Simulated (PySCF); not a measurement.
Gas-phase reaction: 2 (CH3)2Si + C2H6 = 2 SiH3 + 2 C3H6 (propylene)

Method: PySCF energies plus ideal-gas RRHO corrections (1 bar). † marks an energy on the PBE0/def2-TZVP geometry and frequencies; other levels use their own. 6-31G* has spherical d functions here. Open shells (unrestricted): SiH3 (multiplicity 2); the rest are closed-shell singlets. B3LYP is the form with VWN-RPA correlation. (CH3)2Si: computed as isolated molecules; such fragments, hydroxides, amides, oligomers or adducts are transient or little studied in the gas.

HF/6-31G* gives ΔH°(298 K) = 120 kJ.

**Question.** What do B3LYP/6-31G*, ωB97X-V/def2-TZVP†, LDA/def2-TZVP† give?

**Answer.** B3LYP/6-31G*: 200 kJ; ωB97X-V/def2-TZVP†: 225 kJ; LDA/def2-TZVP†: 263 kJ. For scale, ΔH°(298 K) is 120 kJ at this level, 250 kJ at ωB97M-V/def2-TZVP†, and runs from 91 to 263 kJ over the 20 levels computed († marks an energy on the PBE0/def2-TZVP geometry).
